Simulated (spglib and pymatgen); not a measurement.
```cif
data_Er12F20O8
_chemical_formula_sum 'Er12 O8 F20'
_space_group_name_H-M_alt 'Pnma'
_space_group_IT_number 62
_space_group_name_Hall '-P 2ac 2n'
_cell_length_a 5.55242
_cell_length_b 16.89802
_cell_length_c 5.29668
_cell_angle_alpha 90.000
_cell_angle_beta 90.000
_cell_angle_gamma 90.000
loop_
_atom_site_label
_atom_site_type_symbol
_atom_site_symmetry_multiplicity
_atom_site_Wyckoff_symbol
_atom_site_fract_x
_atom_site_fract_y
_atom_site_fract_z
_atom_site_occupancy
Er1 Er 8 d 0.32554 0.09732 0.03811 1
Er2 Er 4 c 0.26186 0.25000 0.45816 1
O1 O 8 d 0.03749 0.16844 0.20283 1
F1 F 4 c 0.11433 0.75000 0.36199 1
F2 F 8 d 0.11630 0.01376 0.28482 1
F3 F 8 d 0.16392 0.12617 0.67332 1
```

**Question.** Which lines does a powder of this crystal give with Co Kα radiation (λ = 1.79026 Å)?

**Answer.** Simulated powder pattern, Co Kα, λ = 1.79026 Å (kinematic, ideal powder, no thermal factors, no anomalous dispersion; the 30 strongest lines at most, above 1 %, up to 2θ = 90°):

| 2θ (°) | d (Å) | I/Imax (%) | hkl |
|---|---|---|---|
| 12.16 | 8.449 | 3.8 | (020) |
| 20.40 | 5.054 | 5.7 | (011) |
| 27.01 | 3.833 | 11 | (101) |
| 32.82 | 3.169 | 100 | (131) |
| 36.76 | 2.838 | 5.7 | (141) |
| 37.06 | 2.816 | 17 | (060) |
| 37.62 | 2.776 | 12 | (200) |
| 38.14 | 2.739 | 4.9 | (210) |
| 39.51 | 2.648 | 11 | (002) |
| 41.36 | 2.535 | 4.6 | (151) |
| 42.13 | 2.490 | 5.1 | (230) |
| 45.81 | 2.300 | 4.0 | (122) |
| 46.46 | 2.269 | 3.8 | (161) |
| 50.15 | 2.112 | 4.0 | (080) |
| 50.97 | 2.080 | 10 | (142) |
| 53.84 | 1.977 | 9.8 | (260) |
| 55.29 | 1.929 | 14 | (062) |
| 55.70 | 1.916 | 7.5 | (202) |
| 56.08 | 1.904 | 4.5 | (212) |
| 58.86 | 1.822 | 5.2 | (270) |
| 59.13 | 1.814 | 6.3 | (232) |
| 61.64 | 1.747 | 5.2 | (301) |
| 64.13 | 1.686 | 12 | (191) |
| 64.88 | 1.669 | 4.0 | (331) |
| 67.34 | 1.615 | 6.7 | (341) |
| 67.45 | 1.612 | 11 | (133) |
| 68.80 | 1.584 | 5.5 | (262) |
| 73.23 | 1.501 | 3.1 | (272) |
| 74.16 | 1.485 | 3.4 | (361) |
| 77.77 | 1.426 | 3.8 | (1 11 1) |

The structure is the DFT-relaxed one (GGA, GGA+U or r2SCAN) of Materials Project entry mp-560114. Worked out with spglib and pymatgen to 0.01 Å.
